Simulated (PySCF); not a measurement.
Gas-phase reaction: GeH3Cl = GeH2 + HCl

Method: PySCF energies plus ideal-gas RRHO corrections (1 bar). † marks an energy on the PBE0/def2-TZVP geometry and frequencies; other levels use their own. CCSD(T) freezes the core. 6-31G* has spherical d functions here. All species are closed-shell singlets. Ge: all electrons, no relativistic terms. GeH2: computed as isolated molecules; such fragments, hydroxides, amides, oligomers or adducts are transient or little studied in the gas. CCSD(T) isn't extrapolated to the basis-set limit.

| level | ΔH°(298 K), kJ |
|---|---|
| BLYP/def2-TZVP† | 193 |
| CCSD(T)/def2-SVP† | 219 |
| CCSD(T)/def2-TZVPP† | 230 |
| HF/6-31G* | ? |
| HF/def2-TZVP† | 221 |
| PBE/def2-SVP | ? |
| PBE/def2-TZVP† | 221 |
| PBE0/def2-QZVP† | ? |
| PBE0/def2-SVP† | 237 |
| LDA/def2-TZVP† | ? |
| ωB97X-V/def2-TZVP† | 239 |

Q: Some entries are withheld; supply them.

A: 
- HF/6-31G*, ΔH°(298 K), kJ: 224
- PBE/def2-SVP, ΔH°(298 K), kJ: 227
- PBE0/def2-QZVP†, ΔH°(298 K), kJ: 230
- LDA/def2-TZVP†, ΔH°(298 K), kJ: 256
